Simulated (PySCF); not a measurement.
Gas-phase reaction: WO2F2 + WF6 → 2 WOF4

Energies from PySCF, thermal terms from the rigid-rotor harmonic-oscillator model, ideal gas at 1 bar. † marks an energy on the PBE0/def2-TZVP geometry and frequencies. All species are closed-shell singlets. W: scalar-relativistic def2 core potential, no spin-orbit coupling. WO2F2: computed as isolated molecules; such fragments, hydroxides, amides, oligomers or adducts are transient or little studied in the gas. The harmonic model lacks anharmonicity and excited electronic states, which grow with temperature; levels with a mode under 35 cm⁻¹ are left out. Soft modes under 120 cm⁻¹ make the harmonic entropy rough for WOF4.

```
level               ΔE electronic, kJ  ΔH°(298 K), kJ  ΔS°(298 K), J/K  ΔG°(600 K), kJ
------------------  -----------------  --------------  ---------------  --------------
HF/def2-TZVP†                     -86             -86                8             -91
M06-2X/def2-TZVP†                 -80             -80                8             -84
PBE/def2-TZVP†                    -59             -59                8             -64
PBE0/def2-QZVP†                   -71             -71                8             -76
r2SCAN/def2-TZVP†                 -62             -62                8             -67
ωB97M-V/def2-TZVP†                -70             -70                8             -75
```
ΔH° is lowest at HF/def2-TZVP† and highest at PBE/def2-TZVP†. No reference value is set beside these.
